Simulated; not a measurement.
PBE against PBE0 for In(Me)3(NH3), multiplicity 1. Each level is taken at its own relaxed geometries (where no basis is named, def2-TZVP with def2 ECPs; DFT functionals carry a dispersion term only where D3 is named).

The structure compared is the lowest at PBE0 among those that both levels reach and that pass the checks made (modes over 15 cm⁻¹, clear bonding, no singlet with degenerate open orbitals and, where defined, T1 under 0.022 for singlets or 0.03 for open shells and <S²> within 0.1 of the pure value). Its geometry at PBE0:

```xyz
17

In    -0.3456     0.0020     0.2824
C      0.1368    -1.8882     1.2554
H      1.1178    -1.8516     1.7360
H      0.1289    -2.7176     0.5436
H     -0.5986    -2.1164     2.0311
C     -1.8985     0.0320    -1.2472
H     -2.8890     0.0380    -0.7853
H     -1.8433    -0.8502    -1.8902
H     -1.8249     0.9243    -1.8741
C      0.1811     1.8651     1.2841
H      1.1583     1.7962     1.7688
H     -0.5520     2.1021     2.0593
H      0.1986     2.7040     0.5837
N      1.5482    -0.0088    -1.2656
H      2.1086    -0.8444    -1.1448
H      2.1453     0.7950    -1.1104
H      1.2282     0.0185    -2.2267
```
Charge 0, spin multiplicity 1.

```csv
quantity,PBE,PBE0,PBE − PBE0
mean C–H bond (Å),1.100,1.093,+0.007
mean C–In bond (Å),2.199,2.180,+0.019
mean N–H bond (Å),1.022,1.013,+0.009
mean N–In bond (Å),2.486,2.446,+0.040
highest mode (cm⁻¹),3511,3627,-116
harmonic zero-point energy (kcal/mol),87.08,89.74,-2.66
```

The ab initio and DFT runs are restricted. Only some starts were tried; other isomers or loose complexes may lie lower. Modes are matched by rank, not by symmetry. 

PBE0 is itself an approximate functional, so these are differences between two approximations. Differences are taken before rounding.
Bonds are judged by distance (1.2 times the sum of covalent radii, 1.32 for bridging hydrogen, 1.5 where pieces are held stiffly; atoms across a flat four-ring of two O, N, S or halogen bridges, and doubly bridged s-block atoms, are not joined).
